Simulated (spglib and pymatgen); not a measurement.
# Tm$_{6}$Co$_{2}$Sn: a form to analyse

Data:

```yaml
crystal:
  lattice:
    - [-4.62671, 4.73981, 4.83779]
    - [4.62671, -4.73981, 4.83779]
    - [4.62671, 4.73981, -4.83779]
  atoms:
    - { symbol: Tm, position: [0.44580, 0.23601, 0.20979] }
    - { symbol: Tm, position: [0.55420, 0.76399, 0.79021] }
    - { symbol: Tm, position: [0.02622, 0.23601, 0.79021] }
    - { symbol: Tm, position: [0.97378, 0.76399, 0.20979] }
    - { symbol: Tm, position: [0.18304, 0.28379, 0.46683] }
    - { symbol: Tm, position: [0.81696, 0.71621, 0.53317] }
    - { symbol: Tm, position: [0.81696, 0.28379, 0.10075] }
    - { symbol: Tm, position: [0.18304, 0.71621, 0.89925] }
    - { symbol: Tm, position: [0.32519, 0.63820, 0.31301] }
    - { symbol: Tm, position: [0.67481, 0.36180, 0.68699] }
    - { symbol: Tm, position: [0.32519, 0.01218, 0.68699] }
    - { symbol: Tm, position: [0.67481, 0.98782, 0.31301] }
    - { symbol: Co, position: [0.34267, 0.00000, 0.34267] }
    - { symbol: Co, position: [0.65733, 0.00000, 0.65733] }
    - { symbol: Co, position: [0.11352, 0.61352, 0.50000] }
    - { symbol: Co, position: [0.88648, 0.38648, 0.50000] }
    - { symbol: Sn, position: [0.50000, 0.50000, 0.00000] }
    - { symbol: Sn, position: [0.00000, 0.00000, 0.00000] }
```

Question: Determine the space group and list the independent atoms.

Answer: Orthorhombic, point group mmm, Pearson symbol oI36; the primitive cell holds 18 atoms. Sites, in one of the equivalent choices of origin:

Space group Immm (No. 71); a = 9.253 Å, b = 9.480 Å, c = 9.676 Å, α = β = γ = 90.00°

```
atom  site  symmetry       x       y       z
----  ----  --------  ------  ------  ------
Tm      8l       m..  0.0000  0.2098  0.2360
Tm      8n       ..m  0.2838  0.1830  0.0000
Tm      8m       .m.  0.3130  0.0000  0.3252
Co      4g       m2m  0.0000  0.3427  0.0000
Co      4j       mm2  0.5000  0.0000  0.1135
Sn      2c       mmm  0.0000  0.0000  0.5000
Sn      2a       mmm  0.0000  0.0000  0.0000
```

Coordinates from mp-1208052 of the Materials Project (computed, not measured). Analysis: spglib and pymatgen, 0.01 Å.
